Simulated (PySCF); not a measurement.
Gas-phase reaction: SnCl2 + 2 H = SnH2Cl2

Method: PySCF energies plus ideal-gas RRHO corrections (1 bar). † marks an energy on the PBE0/def2-TZVP geometry and frequencies. MP2 freezes the core. Open shells (unrestricted): H (multiplicity 2); the rest are closed-shell singlets. Sn: scalar-relativistic def2 core potential, no spin-orbit coupling. SnH2Cl2: computed as isolated molecules; such fragments, hydroxides, amides, oligomers or adducts are transient or little studied in the gas. MP2 isn't extrapolated to the basis-set limit.

PBE0/def2-QZVP† gives ΔH°(298 K) = -387 kJ.

**Question.** What do ωB97X-V/def2-TZVP†, HF/def2-TZVP†, MP2/def2-TZVPP† give?

**Answer.** ωB97X-V/def2-TZVP†: -414 kJ; HF/def2-TZVP†: -314 kJ; MP2/def2-TZVPP†: -379 kJ. For scale, ΔH°(298 K) is -387 kJ at this level, -406 kJ at ωB97M-V/def2-TZVP†, and runs from -438 to -314 kJ over the 18 levels computed.
